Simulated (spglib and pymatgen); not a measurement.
Space group Pm-3m (No. 221); a = 3.766 Å, b = 3.766 Å, c = 3.766 Å, α = 90.00°, β = 90.00°, γ = 90.00°

```json
[
 {"atom": "Zn", "site": "1a", "symmetry": "m-3m", "x": "0.0000", "y": "0.0000", "z": "0.0000"},
 {"atom": "Ni", "site": "3c", "symmetry": "4/mm.m", "x": "0.0000", "y": "0.5000", "z": "0.5000"},
 {"atom": "C", "site": "1b", "symmetry": "m-3m", "x": "0.5000", "y": "0.5000", "z": "0.5000"}
]
```

Task: Which reflections appear in the electron diffraction pattern down [101]?

Result: one of each Friedel pair, out to 0.92 1/Å (kinematic intensities, thin crystal, no double diffraction; above 0.5 % of the strongest):

```csv
hkl,g (1/Å),d (Å),I (%)
010,0.266,3.766,3.1
1 0 -1,0.375,2.663,1.4
1 1 -1,0.460,2.174,85
1 -1 -1,0.460,2.174,85
020,0.531,1.883,100
2 0 -2,0.751,1.332,51
1 3 -1,0.881,1.136,26
1 -3 -1,0.881,1.136,26
2 2 -2,0.920,1.087,32
2 -2 -2,0.920,1.087,32
```

Coordinates from mp-16290 of the Materials Project (computed, not measured). (spglib and pymatgen; tolerance 0.01 Å.)
